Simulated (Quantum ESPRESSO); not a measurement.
**Collinear magnetic orders of Mn3HgN with Quantum ESPRESSO**

A self-consistent run ends on one state, which hangs on the start. Several orders of Mn3HgN are started in Quantum ESPRESSO and their energies compared.

Method: PBE; plane waves with GBRV 1.5 PBE potentials, no spin-orbit coupling, in Quantum ESPRESSO 7.5.

## 1. The structure

It takes space group Pm-3m (No. 221, cubic). Conventional cell: a = 4.045 Å, b = 4.045 Å, c = 4.045 Å, α = 90.00°, β = 90.00°, γ = 90.00°. Nearest to Mn lie 2 N at 2.02 Å. Hg has 12 Mn at 2.86 Å nearest. Nearest to N lie 6 Mn at 2.02 Å. Farther neighbours and most contacts between anions are not listed.

The cell comes from Materials Project 2023-11-01, a database of computed structures, and need not be the stable phase.

## 2. Start 1: ferro +++

The signs are those of the starting moments on the seeded atoms, the atoms that are given a moment.

ASE passes magmoms on as starting_magnetization. pw.x reads values of 1 or more as Bohr magnetons; where all are smaller, it reads them as fractions of the valence charge.

Input file pw.py:

```python
from ase import Atoms
from ase.calculators.espresso import Espresso, EspressoProfile

atoms = Atoms(['Mn', 'Mn', 'Mn', 'Hg', 'N'],
    cell=[[4.044621, 0.0, 0.0],
         [0.0, 4.044621, 0.0],
         [0.0, 0.0, 4.044621]],
    scaled_positions=[[0.5, 0.0, 0.0],
         [0.0, 0.5, 0.0],
         [0.0, 0.0, 0.5],
         [0.5, 0.5, 0.5],
         [0.0, 0.0, 0.0]],
    pbc=True,
    magmoms=[3.5, 3.5, 3.5, 0.0, 0.0])
input_data = {
    'control': {'calculation': 'scf', 'prefix': 'pwscf', 'outdir': './tmp', 'disk_io': 'nowf', 'tprnfor': True, 'tstress': True},
    'system': {'ecutwfc': 40.0, 'ecutrho': 280.0, 'nbnd': 46, 'occupations': 'smearing', 'smearing': 'fd', 'degauss': 0.00999582, 'nspin': 2},
    'electrons': {'conv_thr': 1e-08, 'electron_maxstep': 150, 'mixing_beta': 0.3},
}
atoms.calc = Espresso(
    profile=EspressoProfile(command='mpirun -n 2 pw.x -nk 2', pseudo_dir='pseudo'),
    pseudopotentials={'Hg': 'hg_pbe_v1.uspp.F.UPF', 'N': 'n_pbe_v1.2.uspp.F.UPF', 'Mn': 'mn_pbe_v1.5.uspp.F.UPF'},
    input_data=input_data,
    kpts=(8, 8, 8),
    koffset=(0, 0, 0))
energy = atoms.get_potential_energy(force_consistent=True)
print(f'free energy: {energy:.6f} eV')
print('site moments (muB):', atoms.get_magnetic_moments().round(3))
```

Input file espresso.pwi:

```
&CONTROL
   calculation      = 'scf'
   tstress          = .true.
   tprnfor          = .true.
   outdir           = './tmp'
   prefix           = 'pwscf'
   disk_io          = 'nowf'
   pseudo_dir       = 'pseudo'
/
&SYSTEM
   nbnd             = 46
   ecutwfc          = 40.0
   ecutrho          = 280.0
   occupations      = 'smearing'
   degauss          = 0.00999582
   smearing         = 'fd'
   nspin            = 2
   starting_magnetization(1) = 3.5
   starting_magnetization(2) = 0.0
   starting_magnetization(3) = 0.0
   ntyp             = 3
   nat              = 5
   ibrav            = 0
/
&ELECTRONS
   electron_maxstep = 150
   conv_thr         = 1e-08
   mixing_beta      = 0.3
/
&IONS
/
&CELL
/
&FCP
/
&RISM
/
ATOMIC_SPECIES
Mn  54.938044 mn_pbe_v1.5.uspp.F.UPF
Hg  200.592 hg_pbe_v1.uspp.F.UPF
N  14.007 n_pbe_v1.2.uspp.F.UPF

K_POINTS automatic
8 8 8  0 0 0

CELL_PARAMETERS angstrom
4.04462100000000 0.00000000000000 0.00000000000000
0.00000000000000 4.04462100000000 0.00000000000000
0.00000000000000 0.00000000000000 4.04462100000000

ATOMIC_POSITIONS angstrom
Mn  2.0223105000 0.0000000000 0.0000000000  
Mn  0.0000000000 2.0223105000 0.0000000000  
Mn  0.0000000000 0.0000000000 2.0223105000  
Hg  2.0223105000 2.0223105000 2.0223105000  
N  0.0000000000 0.0000000000 0.0000000000
```

Started as:

```sh
$ OMP_NUM_THREADS=1 python3 pw.py > pw.log
```

The program printed:

```text
free energy: -10361.780726 eV
site moments (muB): [ 2.844  2.844  2.844 -0.038 -0.061]

--- espresso.pwo ---
Program PWSCF v.7.5 starts

Warning: card &CELL ignored
Warning: card &FCP ignored
Warning: card &RISM ignored

     Message from routine setup:
     using ibrav=0 with symmetry is DISCOURAGED, use correct ibrav instead

     K-points division:     npool     =       2
     Subspace diagonalization in iterative solution of the eigenvalue problem:

     G-vector sticks info
     --------------------
     sticks:   dense  smooth     PW     G-vecs:    dense   smooth      PW
     Sum        1305     749    233                35513    15275    2601

     Using Slab Decomposition

     bravais-lattice index     =            0
     lattice parameter (alat)  =       7.6432  a.u.
     unit-cell volume          =     446.5089 (a.u.)^3
     number of atoms/cell      =            5
     number of atomic types    =            3
     number of electrons       =        62.00
     number of Kohn-Sham states=           46
     kinetic-energy cutoff     =      40.0000  Ry
     charge density cutoff     =     280.0000  Ry
     scf convergence threshold =      1.0E-08
     mixing beta               =       0.3000
     number of iterations used =            8  plain     mixing
     Exchange-correlation= SLA  PW   PBE  PBE
                           (   1   4   3   4   0   0   0)

     celldm(1)=   7.643226  celldm(2)=   0.000000  celldm(3)=   0.000000
     celldm(4)=   0.000000  celldm(5)=   0.000000  celldm(6)=   0.000000

     crystal axes: (cart. coord. in units of alat)
               a(1) = (   1.000000   0.000000   0.000000 )
               a(2) = (   0.000000   1.000000   0.000000 )
               a(3) = (   0.000000   0.000000   1.000000 )

     reciprocal axes: (cart. coord. in units 2 pi/alat)
               b(1) = (  1.000000  0.000000  0.000000 )
               b(2) = (  0.000000  1.000000  0.000000 )
               b(3) = (  0.000000  0.000000  1.000000 )

     PseudoPot. # 1 for Mn read from file:
     mn_pbe_v1.5.uspp.F.UPF
     Pseudo is Ultrasoft + core correction, Zval = 15.0
     Generated by new atomic code, or converted to UPF format
     Using radial grid of  859 points,  6 beta functions with:
                l(1) =   0
                l(2) =   0
                l(3) =   1
                l(4) =   1
                l(5) =   2
                l(6) =   2
     Q(r) pseudized with  8 coefficients,  rinner =    0.950   0.950   0.950
                                                       0.950   0.950

     PseudoPot. # 2 for Hg read from file:
     hg_pbe_v1.uspp.F.UPF
     Pseudo is Ultrasoft + core correction, Zval = 12.0
     Generated by new atomic code, or converted to UPF format
     Using radial grid of  985 points,  6 beta functions with:
                l(1) =   0
                l(2) =   0
                l(3) =   1
                l(4) =   1
                l(5) =   2
                l(6) =   2
     Q(r) pseudized with  8 coefficients,  rinner =    2.000   2.000   2.000
                                                       2.000   2.000

     PseudoPot. # 3 for N  read from file:
     n_pbe_v1.2.uspp.F.UPF
     Pseudo is Ultrasoft + core correction, Zval =  5.0
     Generated by new atomic code, or converted to UPF format
     Using radial grid of  729 points,  4 beta functions with:
                l(1) =   0
                l(2) =   0
                l(3) =   1
                l(4) =   1
     Q(r) pseudized with  8 coefficients,  rinner =    0.900   0.900   0.900

     atomic species   valence    mass     pseudopotential
     Mn               15.00    54.93804     Mn( 1.00)
     Hg               12.00   200.59200     Hg( 1.00)
     N                 5.00    14.00700     N ( 1.00)

     Starting magnetic structure
     atomic species   magnetization
     Mn              0.233
     Hg              0.000
     N               0.000

     48 Sym. Ops., with inversion, found

   Cartesian axes

     site n.     atom                  positions (alat units)
         1        Mn     tau(   1) = (   0.5000000   0.0000000   0.0000000  )
         2        Mn     tau(   2) = (   0.0000000   0.5000000   0.0000000  )
         3        Mn     tau(   3) = (   0.0000000   0.0000000   0.5000000  )
         4        Hg     tau(   4) = (   0.5000000   0.5000000   0.5000000  )
         5        N      tau(   5) = (   0.0000000   0.0000000   0.0000000  )

     number of k points=    35  Fermi-Dirac smearing, width (Ry)=  0.0100
                       cart. coord. in units 2pi/alat
        k(    1) = (   0.0000000   0.0000000   0.0000000), wk =   0.0019531
        k(    2) = (   0.0000000   0.0000000   0.1250000), wk =   0.0117188
        k(    3) = (   0.0000000   0.0000000   0.2500000), wk =   0.0117188
        k(    4) = (   0.0000000   0.0000000   0.3750000), wk =   0.0117188
        k(    5) = (   0.0000000   0.0000000  -0.5000000), wk =   0.0058594
        [... 30 further k-points ...]

     Dense  grid:    35513 G-vectors     FFT dimensions: (  45,  45,  45)

     Smooth grid:    15275 G-vectors     FFT dimensions: (  32,  32,  32)

     Check: negative core charge=   -0.000044
     Generating pointlists ...
     new r_m :   0.2062 (alat units)  1.5764 (a.u.) for type    1
     new r_m :   0.2917 (alat units)  2.2294 (a.u.) for type    2
     new r_m :   0.2062 (alat units)  1.5764 (a.u.) for type    3

     Initial potential from superposition of free atoms

     starting charge      60.4997, renormalised to      62.0000
     Starting wfcs are   52 randomized atomic wfcs

     Self-consistent Calculation

     iteration #  1     ecut=    40.00 Ry     beta= 0.30
     Davidson diagonalization with overlap
     ethr =  1.00E-02,  avg # of iterations =  4.6

     total energy              =    -760.97182399 Ry
     estimated scf accuracy    <       2.77051501 Ry

     total magnetization       =     8.91 Bohr mag/cell
     absolute magnetization    =     9.09 Bohr mag/cell

     iteration #  2     ecut=    40.00 Ry     beta= 0.30
     Davidson diagonalization with overlap
     ethr =  4.47E-03,  avg # of iterations =  2.0

     total energy              =    -761.51979637 Ry
     estimated scf accuracy    <       0.27042362 Ry

     total magnetization       =     9.16 Bohr mag/cell
     absolute magnetization    =     9.63 Bohr mag/cell

     iteration #  3     ecut=    40.00 Ry     beta= 0.30
     Davidson diagonalization with overlap
     ethr =  4.36E-04,  avg # of iterations =  2.2

     total energy              =    -761.56873195 Ry
     estimated scf accuracy    <       0.03381080 Ry

     total magnetization       =     9.39 Bohr mag/cell
     absolute magnetization    =     9.82 Bohr mag/cell

     [... further iterations left out ...]

     iteration # 10     ecut=    40.00 Ry     beta= 0.30
     Davidson diagonalization with overlap
     ethr =  5.76E-09,  avg # of iterations =  2.9

     total energy              =    -761.57690245 Ry
     estimated scf accuracy    <       0.00000229 Ry

     total magnetization       =     9.58 Bohr mag/cell
     absolute magnetization    =    10.15 Bohr mag/cell

     iteration # 11     ecut=    40.00 Ry     beta= 0.30
     Davidson diagonalization with overlap
     ethr =  3.69E-09,  avg # of iterations =  2.1

     total energy              =    -761.57690296 Ry
     estimated scf accuracy    <       0.00000008 Ry

     total magnetization       =     9.57 Bohr mag/cell
     absolute magnetization    =    10.15 Bohr mag/cell

     iteration # 12     ecut=    40.00 Ry     beta= 0.30
     Davidson diagonalization with overlap
     ethr =  1.23E-10,  avg # of iterations =  3.6

     total energy              =    -761.57690303 Ry
     estimated scf accuracy    <       0.00000007 Ry

     total magnetization       =     9.57 Bohr mag/cell
     absolute magnetization    =    10.15 Bohr mag/cell

     iteration # 13     ecut=    40.00 Ry     beta= 0.30
     Davidson diagonalization with overlap
     ethr =  1.18E-10,  avg # of iterations =  2.1

     Magnetic moment per site  (integrated on atomic sphere of radius R)
     atom   1 (R=0.206)  charge= 12.2039  magn=  2.8440
     atom   2 (R=0.206)  charge= 12.2039  magn=  2.8440
     atom   3 (R=0.206)  charge= 12.2039  magn=  2.8440
     atom   4 (R=0.292)  charge= 10.2014  magn= -0.0375
     atom   5 (R=0.206)  charge=  4.4164  magn= -0.0613

     End of self-consistent calculation

     [... lines left out ...]
     the Fermi energy is    15.5600 ev

!    total energy              =    -761.57690307 Ry
     estimated scf accuracy    <          1.9E-09 Ry
     smearing contrib. (-TS)   =      -0.01622251 Ry
     internal energy E=F+TS    =    -761.56068057 Ry

     The total energy is F=E-TS. E is the sum of the following terms:
     one-electron contribution =    -318.69947510 Ry
     hartree contribution      =     198.37000951 Ry
     xc contribution           =    -124.48497922 Ry
     ewald contribution        =    -516.74623576 Ry

     total magnetization       =     9.57 Bohr mag/cell
     absolute magnetization    =    10.14 Bohr mag/cell

     convergence has been achieved in  13 iterations

     Forces acting on atoms (cartesian axes, Ry/au):

     atom    1 type  1   force =     0.00000000    0.00000000    0.00000000
     atom    2 type  1   force =     0.00000000    0.00000000    0.00000000
     atom    3 type  1   force =     0.00000000    0.00000000    0.00000000
     atom    4 type  2   force =     0.00000000    0.00000000    0.00000000
     atom    5 type  3   force =     0.00000000    0.00000000    0.00000000

     Total force =     0.000000     Total SCF correction =     0.000000

     Computing stress (Cartesian axis) and pressure

          total   stress  (Ry/bohr**3)                   (kbar)     P=      -17.67
  -0.00012011   0.00000000   0.00000000          -17.67        0.00        0.00
   0.00000000  -0.00012011   0.00000000            0.00      -17.67        0.00
   0.00000000   0.00000000  -0.00012011            0.00        0.00      -17.67

=------------------------------------------------------------------------------=
   JOB DONE.
=------------------------------------------------------------------------------=
```

The job ended after 51 s (2 MPI ranks of Arm Neoverse V2, shared host; peak memory 0.44 GiB).

Spin moment in the atom's sphere by atom:

```csv
atom,spin moment in the atom's sphere (μB)
Mn1,2.84
Mn2,2.84
Mn3,2.84
Hg4,-0.04
N5,-0.06
```

Numbers from this step:

```
smearing term TS       : 0.2207 eV
pressure               : -1.767 GPa
magnetization          : 9.574 μB
absolute magnetization : 10.14 μB
final state            : ferromagnetic
```

[end of part 1 of 2]

[Logs and program files are shortened in this print: banners, set-up blocks, solver, clock and traceback lines can be left out without a mark of their own.]

[Logs are printed without paths, hosts, clocks, repeated set-up lines and the standing remarks that a program may print on its own settings, such as how far it seeks lower states.]

[Hosts, paths, dates, database ids (printed as entryN), source tags and the programs' standing remarks are cut or masked in the printed files.]

[Where a cell is said to come from a database of computed structures, the database is the Materials Project.]
